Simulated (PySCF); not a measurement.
Be(SeH)(OSiH3) (BeH₄OSeSi), SMILES [SiH3][O][Be][SeH]. Atoms are numbered in the order given.

```xyz
8

Be    -0.0374    -0.0398    -0.0807
Se     0.5734     0.8702     1.6304
H      1.8152     0.0776     1.6231
O     -0.4818    -0.6594    -1.2699
Si    -0.9907    -1.3859    -2.6644
H     -2.4411    -1.7232    -2.5593
H     -0.2119    -2.6391    -2.8924
H     -0.7851    -0.4655    -3.8217
```
Charge 0, spin multiplicity 1.

Coordinates come from a PBE0-D3(BJ)/def2-SVP optimisation. The structure was generated by enumeration; whether it is a known compound was not checked. One conformer was computed; it need not be the lowest.

Method: PySCF with PBE0-D3(BJ)/def2-SVP.

Frequencies are harmonic and unscaled.

A small imaginary wavenumber (i) marks a very flat motion, where grid noise or a shallow saddle decides the sign.

Computed normal modes with their intensities:
```csv
mode,ν (cm⁻¹),IR (km/mol),Raman (Å⁴/amu),depolarisation,moving atoms (share of kinetic energy)
1,18i,6.0,0.8,0.75,H 99 %
2,50,0.1,0.4,0.75,"O 56 %, Be 14 %, H 13 %, Si 13 %"
3,60,0.1,0.2,0.72,"O 53 %, Be 15 %, H 15 %, Si 13 %"
4,271,41.0,0.4,0.71,"Be 62 %, O 20 %, H 17 %"
5,280,3.5,7.5,0.21,"Si 41 %, Se 38 %, O 13 %"
6,302,32.5,1.1,0.75,"Be 79 %, O 18 %"
7,605,1.9,4.2,0.75,"H 82 %, Be 16 %"
8,734,62.9,11.6,0.75,"H 84 %, Si 9 %"
9,736,65.3,10.9,0.75,"H 84 %, Si 9 %"
10,868,16.6,2.5,0.67,"O 36 %, Be 32 %, Si 24 %"
11,952,81.4,26.9,0.75,H 96 %
12,953,81.0,27.6,0.75,H 96 %
13,989,486.6,23.6,0.74,"H 86 %, Si 13 %"
14,1446,882.2,1.4,0.14,"Be 59 %, O 39 %"
15,2240,148.8,93.4,0.71,H 96 %
16,2241,145.8,100.8,0.61,H 96 %
17,2242,85.0,244.2,0.02,H 99 %
18,2444,7.3,150.8,0.30,H 99 %
```
